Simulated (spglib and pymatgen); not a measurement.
Fe$_{3}$Pt: cubic, a = 3.7509 Å, b = 3.7509 Å, c = 3.7509 Å, α = 90.00°, β = 90.00°, γ = 90.00°.

Compute d for (032) and (2 -1 3) and their interplanar angle.

d(032) = 1.040 Å, d(2 -1 3) = 1.002 Å, angle between normals 77.2°; both lie in the zone [11 4 -6].

Compute d for (3 0 -1) and (-1 3 -1) and their interplanar angle.

d(3 0 -1) = 1.186 Å, d(-1 3 -1) = 1.131 Å, angle between normals 101.0°; both lie in the zone [349].

Compute d for (010) and (1 3 -2) and their interplanar angle.

d(010) = 3.751 Å, d(1 3 -2) = 1.002 Å, angle between normals 36.7°; both lie in the zone [-2 0 -1].

Structure: Materials Project mp-1649, relaxed with DFT. Worked out with spglib and pymatgen to 0.01 Å.
